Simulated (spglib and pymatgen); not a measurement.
Film: Ca2Cu, Pnma (No. 62), a = 6.0648 Å, b = 4.1239 Å, c = 14.6552 Å, α = β = γ = 90.00°.

Substrate: InP, F-43m (No. 216), a = b = c = 5.9039 Å, α = β = γ = 90.00°; face (110).

How well do low-index faces of Ca2Cu match InP (110)? Give a small common cell within about 3 % in length and 1 % in angle.

Several could match; the one computed here: lattice matching after Zur and McGill, cells up to 250 Å², about 3 % in length and 1 % in angle, strain as put on the film; geometry alone, chemistry at the interface ignored.

```csv
film face,film meshes,substrate meshes,area (Å²),side 1 (Å),side 2 (Å),angle (°),strain 1 (%),strain 2 (%)
(100),2,5,123.2,4.17,29.52,90.0,+1.2,+0.7
(010),2,7,172.5,5.90,29.22,90.0,-2.7,-0.3
(001),1,1,24.6,4.17,5.90,90.0,+1.2,-2.7
(110),none,–,–,–,–,–,–,–
```

InP: Structure: Materials Project mp-20351, relaxed with DFT.

The structure is the DFT-relaxed one (GGA, GGA+U or r2SCAN) of Materials Project entry mp-12614. Worked out with spglib and pymatgen to 0.01 Å.
